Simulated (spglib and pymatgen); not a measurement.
Pr3RuBr3: monoclinic, a = 8.9673 Å, b = 4.2357 Å, c = 12.1481 Å, α = 90.00°, β = 92.88°, γ = 90.00°.

### Question
Compute d for (023) and (112) and their interplanar angle.

### Answer
d(023) = 1.876 Å, d(112) = 3.207 Å, angle between normals 22.4°; both lie in the zone [1 3 -2].

### Question
Give the spacings of the planes (-1 1 3) and (-2 -1 3) and the angle between them.

### Answer
d(-1 1 3) = 2.811 Å, d(-2 -1 3) = 2.491 Å, angle between normals 79.4°; both lie in the zone [2 -1 1].

### Question
Compute d for (1 2 -1) and (3 3 -2) and their interplanar angle.

### Answer
d(1 2 -1) = 2.036 Å, d(3 3 -2) = 1.254 Å, angle between normals 11.9°; both lie in the zone [-1 -1 -3].

The structure is the DFT-relaxed one (GGA, GGA+U or r2SCAN) of Materials Project entry mp-1209743. Analysis: spglib and pymatgen, 0.01 Å.
